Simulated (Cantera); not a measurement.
Predominance diagram of Li at 1452 °C against the partial pressures of O₂ and F₂ (log10, bar). Cantera with NASA thermochemical tables; ideal gases at 1 bar, condensed phases pure. Candidates: Li(l), LiF(l), Li₂O(s). Only these pure phases compete in this equilibrium. Not in the tables: the peroxide.

Q: Which phase is stable at these pairs, and which metal-bearing vapour leads over it? (-10.6, -7.6); (-4.2, -15.2); (-15.9, 0); (-1.1, -19); (0, -3.8); (-8.5, -5.7); (-2.1, -11.4)

A: 
| log p(O₂) | log p(F₂) | phase | chief vapour | log p (bar) |
|---|---|---|---|---|
| -10.6 | -7.6 | LiF(l) | LiF | -1.0 |
| -4.2 | -15.2 | LiF(l) | LiF | -1.0 |
| -15.9 | 0 | LiF(l) | LiF | -1.0 |
| -1.1 | -19 | Li₂O(s) | LiF | -1.6 |
| 0 | -3.8 | LiF(l) | LiF | -1.0 |
| -8.5 | -5.7 | LiF(l) | LiF | -1.0 |
| -2.1 | -11.4 | LiF(l) | LiF | -1.0 |
